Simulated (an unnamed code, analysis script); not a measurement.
# MnAu: anisotropy, cost against accuracy, part 2 of 2

Which way do the moments of MnAu point, and how firm is the answer?

unnamed code; PBEsol, PAW set soft_1 (files made for PBE).

So far, largest orbital moment of the d or f shell (μB): step 4 (moments along [001], mesh 8×8×8) 0.0305.

**8. Moments along [001], mesh 16×16×15**

Level of this step: unnamed-code DFT on spinors with self-consistent spin-orbit coupling, moments typed along an axis; PBEsol, PAW set soft_1; PAW set soft_1 (unnamed code).

The anisotropy is a small difference of large sums over k, so the mesh is changed to 16×16×15.

Contents of input.yaml:

```yaml
crystal:
  lattice:
    - [3.188725, 0.0, 0.0]
    - [0.0, 3.188725, 0.0]
    - [0.0, 0.0, 3.309863]
  atoms:
    - { symbol: Mn, position: [0.5, 0.5, 0.5], spin: 3.95, spin_axis: [0.0, 0.0, 1.0] }
    - { symbol: Au, position: [0.0, 0.0, 0.0] }
kpoints:
  mp_grid: { grid: [16, 16, 15] }
hamiltonian:
  xc: pbesol
  pseudopotentials: { kind: paw_fr, paw: { folder: soft_1 }, xc_functional: pbe }
scf:
  occupations: { method: fermi_dirac, width: 0.1 }
  max_iter: 120
  convergence: { dr2_threshold: 1.0e-08 }
  lower_state_search: "off"
basis:
  ecutwfc: 420.0
magnetization:
  noncollinear: true
  spin_orbit: true
output:
  hubbard: { sites: [{ species: Au, l: d }, { species: Mn, l: d }] }
```

Run with:

```sh
> dft run input.yaml --threads 1 --pin off --max-ram 2048MiB --backend cpu --events-out ev --progress --plain --runs-dir out
```

Numbers of over 12 decimals in the logs are rounded to 6 here.

The program printed:

```text
[...]
Crystal: 2 atoms, lattice volume = 33.655 Å³
Basis set: ecut = 420 eV, 675 PW (Γ)
Bands: 42, of which v1, the nominal top of the filled ones, is band 34 counted from 1 (33 counted from 0)
Symmetry: 8 space group operations + 8 with time reversal
[...]
k-points: 360 of 3840 (time reversal used)
Projection manifold: j_resolved (fully-relativistic pseudo-atomic orbitals)
[...]
k-point 2: bands = [... 30 lower, 14.9690, 15.1819, 15.1879, 17.4398, 17.6782, 18.2874, 18.4280, 18.5834, ... 4 higher]
  k-point 359: bands = [... 30 lower, 14.9242, 15.3900, 15.5389, 15.8117, 18.8999, 19.0040, 19.7832, 19.8338, ... 4 higher]
--- Occupation matrices: 2 shells (Löwdin-built; ε = 2.00e-2, provisional) ---
  Mn0 d_3D: site group D4h (4/mmm)
[...]
Au1 d_5D: site group D4h (4/mmm)
[...]
[key lines of the parts left out:]
SCF converged after 14 iterations
Magnetization: |M| = 4.1339 μB,  M = (-0.0000, -0.0000, +4.1339) μB
Free energy (F): -16914.364383 eV
Fermi energy:    16.789535 eV
```

It took 3.8 min on 1 thread of Arm Neoverse V2, shared host; peak memory 1 GiB.

It ends ferromagnetic, with 3.94 μB on the largest site. The orbital moment of Mn no. 1 has a size of 0.011 μB.

**9. Moments along [001], mesh 21×21×20**

The anisotropy is a small difference of large sums over k, so the mesh is changed to 21×21×20.

Changes to input.yaml since step 8:

```diff
@@ -9,3 +9,3 @@
 kpoints:
-  mp_grid: { grid: [16, 16, 15] }
+  mp_grid: { grid: [21, 21, 20] }
 hamiltonian:
```

The program printed:

```text
[...]
Crystal: 2 atoms, lattice volume = 33.655 Å³
Basis set: ecut = 420 eV, 675 PW (Γ)
Bands: 42, of which v1, the nominal top of the filled ones, is band 34 counted from 1 (33 counted from 0)
Symmetry: 8 space group operations + 8 with time reversal
[...]
k-points: 726 of 8820 (time reversal used)
Projection manifold: j_resolved (fully-relativistic pseudo-atomic orbitals)
[...]
k-point 2: bands = [... 30 lower, 15.0579, 15.2176, 15.2810, 17.4912, 17.7070, 18.4039, 18.5316, 18.6079, ... 4 higher]
  k-point 725: bands = [... 30 lower, 14.9197, 15.3878, 15.5325, 15.8044, 18.9059, 18.9915, 19.7503, 19.8371, ... 4 higher]
--- Occupation matrices: 2 shells (Löwdin-built; ε = 2.00e-2, provisional) ---
  Mn0 d_3D: site group D4h (4/mmm)
[...]
Au1 d_5D: site group D4h (4/mmm)
[...]
[key lines of the parts left out:]
SCF converged after 14 iterations
Magnetization: |M| = 4.1346 μB,  M = (+0.0000, -0.0000, +4.1346) μB
Free energy (F): -16914.364605 eV
Fermi energy:    16.785119 eV
```

Elapsed: 7.6 min, on 1 thread; peak memory 1.7 GiB.

It ends ferromagnetic, with 3.94 μB on the largest site. The orbital moment of Mn no. 1 has a size of 0.011 μB.

The spin–orbit runs not shown (10) differ from those above in the direction alone.

**10. Side runs that gave no result**

| changed | outcome |
| --- | --- |
| none (memory cap of the command) | refused or stopped by the program |

**11. Analysis**

Moments typed 45 degrees from [001] turned away from that direction in at least one run, so that direction is left out.

Directions (Cartesian, up to a sign that does not matter): [001] = (0, 0, 1); [100] = (1, 0, 0); [110] = (0.707, 0.707, 0).

Energies by direction:

```tsv
method	basis	mesh	smearing (eV)	E [001] (meV/cell)	E [100] (meV/cell)	E [110] (meV/cell)	cost of the runs that converged (core minutes)
self-consistent	PAW set soft_1	8x8x8	0.1	0	0.4242	0.4415	5.975
self-consistent	PAW set soft_1	12x12x12	0.1	0	0.1702	0.1562	18.58
self-consistent	PAW set soft_1	16x16x15	0.1	0	0.1078	0.1091	37.79
self-consistent	PAW set soft_1	21x21x20	0.1	0	0.1746	0.1659	83.69
```

Atoms are numbered from 1 in the order of the input (the log counts from 0); those that repeat these sizes, with either sign, are left out. Spin and orbital moments of the d and f shells:

```tsv
method	basis	mesh	direction	atom	shell spin along it (μB)	orbital moment along it (μB)
self-consistent	PAW set soft_1	8x8x8	[001]	Mn no. 1	4.079	-0.0166
self-consistent	PAW set soft_1	8x8x8	[001]	Au no. 2	0.1292	0.0305
self-consistent	PAW set soft_1	8x8x8	[100]	Mn no. 1	4.079	-0.0156
self-consistent	PAW set soft_1	8x8x8	[100]	Au no. 2	0.1292	0.0311
self-consistent	PAW set soft_1	8x8x8	[110]	Mn no. 1	4.079	-0.0157
self-consistent	PAW set soft_1	8x8x8	[110]	Au no. 2	0.1292	0.0312
self-consistent	PAW set soft_1	12x12x12	[001]	Mn no. 1	4.099	-0.011
self-consistent	PAW set soft_1	12x12x12	[001]	Au no. 2	0.1341	0.033
self-consistent	PAW set soft_1	12x12x12	[100]	Mn no. 1	4.098	-0.0125
self-consistent	PAW set soft_1	12x12x12	[100]	Au no. 2	0.134	0.0329
self-consistent	PAW set soft_1	12x12x12	[110]	Mn no. 1	4.098	-0.0124
self-consistent	PAW set soft_1	12x12x12	[110]	Au no. 2	0.134	0.033
self-consistent	PAW set soft_1	16x16x15	[001]	Mn no. 1	4.094	-0.0112
self-consistent	PAW set soft_1	16x16x15	[001]	Au no. 2	0.1336	0.0328
self-consistent	PAW set soft_1	16x16x15	[100]	Mn no. 1	4.094	-0.0125
self-consistent	PAW set soft_1	16x16x15	[100]	Au no. 2	0.1336	0.0327
self-consistent	PAW set soft_1	16x16x15	[110]	Mn no. 1	4.094	-0.0125
self-consistent	PAW set soft_1	16x16x15	[110]	Au no. 2	0.1336	0.0328
self-consistent	PAW set soft_1	21x21x20	[001]	Mn no. 1	4.095	-0.0112
self-consistent	PAW set soft_1	21x21x20	[001]	Au no. 2	0.1336	0.0327
self-consistent	PAW set soft_1	21x21x20	[100]	Mn no. 1	4.095	-0.0126
self-consistent	PAW set soft_1	21x21x20	[100]	Au no. 2	0.1335	0.0327
self-consistent	PAW set soft_1	21x21x20	[110]	Mn no. 1	4.095	-0.0126
self-consistent	PAW set soft_1	21x21x20	[110]	Au no. 2	0.1335	0.0328
```

**12. Outcome**

- easy direction among those tried, spin–orbit part: [001]
- hardest less easiest direction, mesh 21x21x20: 0.175 meV a cell of 2 atoms
- orbital moment of Mn no. 1 along its axis, moments [001]: -0.0112 μB

What this shows: The easy direction among those tried is [001], by 0.175 meV a cell against the hardest one tried, on the mesh 21x21x20. The meshes agree on the spin–orbit part's easy direction. E([100]) − E([001]) runs from 0.108 to 0.424 meV over the levels, while their cost spans 6.0 to 84 core minutes. The size of the anisotropy is not settled between the levels. These are free energies at a smearing of 0.1 eV; extrapolated to zero smearing, E([100]) − E([001]) on the finest mesh is 0.210 meV in place of 0.175. On Mn no. 1 the orbital moment's part along the typed axis, for moments [001], is opposed to the spin, 0.27 % of it. Magnetic dipole terms are not in these energies. Point dipoles of the size of the site spins, for a spherical sample, add -0.0083 meV for «[100]» and -0.0083 meV for «[110]» against «[001]», which leaves the lowest direction as it is. All of this holds for the ferromagnetic order, the only one run; whether the real compound orders so is not tested. Energies are free energies at a smearing of 0.1 eV, and with partly filled levels differences shift, at times strongly, as the smearing goes to zero. In doubt: the program's search for lower states was switched off, so a lower magnetic state than those reached may exist.

[Logs and program files are shortened in this print: banners, set-up blocks, solver, clock and traceback lines can be left out without a mark of their own.]

[Logs are printed without paths, hosts, clocks, repeated set-up lines and the standing remarks that a program may print on its own settings, such as how far it seeks lower states.]

[Hosts, paths, dates, database ids (printed as entryN), source tags and the programs' standing remarks are cut or masked in the printed files.]
